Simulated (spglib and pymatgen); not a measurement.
```cif
data_O16Sb4Sm4
_chemical_formula_sum 'Sm4 Sb4 O16'
_space_group_name_H-M_alt 'P21/c'
_space_group_IT_number 14
_space_group_name_Hall '-P 2ybc'
_cell_length_a 7.64035
_cell_length_b 5.44943
_cell_length_c 7.59242
_cell_angle_alpha 90.000
_cell_angle_beta 99.677
_cell_angle_gamma 90.000
loop_
_space_group_symop_operation_xyz
  'x, y, z'
  '-x, -y, -z'
  '-x, y+1/2, -z+1/2'
  'x, -y+1/2, z+1/2'
loop_
_atom_site_label
_atom_site_type_symbol
_atom_site_symmetry_multiplicity
_atom_site_Wyckoff_symbol
_atom_site_fract_x
_atom_site_fract_y
_atom_site_fract_z
_atom_site_occupancy
Sm1 Sm 4 e 0.14751 0.22556 0.39582 1
Sb1 Sb 4 e 0.66309 0.23083 0.30362 1
O1 O 4 e 0.11852 0.52224 0.17311 1
O2 O 4 e 0.66802 0.36712 0.05764 1
O3 O 4 e 0.17350 0.50006 0.62565 1
O4 O 4 e 0.43731 0.40943 0.30177 1
```

### Question
Compute the powder pattern for Cu Kα radiation (λ = 1.54184 Å).

### Answer
Simulated powder pattern, Cu Kα, λ = 1.54184 Å (kinematic, ideal powder, no thermal factors, no anomalous dispersion; the 30 strongest lines at most, above 1 %, up to 2θ = 90°):

```csv
2θ (°),d (Å),I/Imax (%),hkl
23.63,3.766,14,(200)
23.78,3.742,5.9,(002)
28.36,3.147,10,(102)
28.82,3.098,100,(210)
28.94,3.085,74,(012)
29.74,3.004,32,(-1 1 2)
30.72,2.910,14,(-2 0 2)
32.87,2.725,28,(020)
34.95,2.567,9.3,(-2 1 2)
36.59,2.456,14,(202)
39.73,2.269,8.0,(-3 0 2)
40.88,2.207,5.2,(220)
43.96,2.060,9.9,(122)
45.61,1.989,16,(-2 2 2)
48.10,1.892,16,(-1 0 4)
48.34,1.883,9.5,(400)
50.00,1.824,23,(222)
51.34,1.780,12,(410)
52.49,1.743,9.5,(-3 2 2)
55.17,1.665,15,(114)
56.22,1.636,14,(230)
56.30,1.634,8.9,(032)
56.76,1.622,5.5,(-1 3 2)
58.87,1.569,12,(-3 1 4)
59.48,1.554,10,(-1 2 4)
59.69,1.549,5.9,(420)
61.11,1.516,8.8,(412)
61.55,1.507,4.3,(-4 2 2)
77.43,1.233,5.6,(-1 1 6)
89.28,1.097,5.1,(126)
```

Coordinates from mp-13196 of the Materials Project (computed, not measured). (spglib and pymatgen; tolerance 0.01 Å.)
